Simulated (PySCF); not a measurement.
Gas-phase reaction: 2 GaF + O2 → Ga2O + F2O

Computed with PySCF and rigid-rotor harmonic-oscillator thermochemistry at 1 bar. † marks an energy on the PBE0/def2-TZVP geometry and frequencies; other levels use their own. MP2 and CCSD(T) freeze the core. Open shells (unrestricted): O2 (multiplicity 3); the rest are closed-shell singlets. B3LYP is the form with VWN-RPA correlation. Ga: all electrons, no relativistic terms. MP2 isn't extrapolated to the basis-set limit; its ΔH°(298 K) is 437.5 kJ in def2-SVP and 408.3 kJ in def2-TZVPP. CCSD(T) isn't extrapolated to the basis-set limit; its ΔH°(298 K) is 417.7 kJ in def2-SVP and 394.8 kJ in def2-TZVPP. The harmonic model lacks anharmonicity and excited electronic states, which grow with temperature; levels with a mode under 35 cm⁻¹ are left out. Soft modes under 120 cm⁻¹ make the harmonic entropy rough for Ga2O.

```
level              ΔE electronic, kJ  ΔH°(298 K), kJ  ΔS°(298 K), J/K  ΔG°(1600 K), kJ
-----------------  -----------------  --------------  ---------------  ---------------
B3LYP/def2-TZVP†                 412             415             -128              612
CCSD(T)/def2-SVP†                415             418             -128              614
HF/def2-TZVP†                    546             549             -128              745
M06-2X/def2-TZVP†                408             411             -128              607
MP2/def2-TZVPP†                  405             408             -128              604
PBE/def2-TZVP†                   376             379             -128              575
PBE0/def2-QZVP†                  413             416             -128              612
PBE0/def2-SVP†                   411             414             -128              611
PBE0/def2-TZVP                   408             411             -128              608
```
ΔH° is lowest at PBE/def2-TZVP† and highest at HF/def2-TZVP†. No reference value is set beside these.
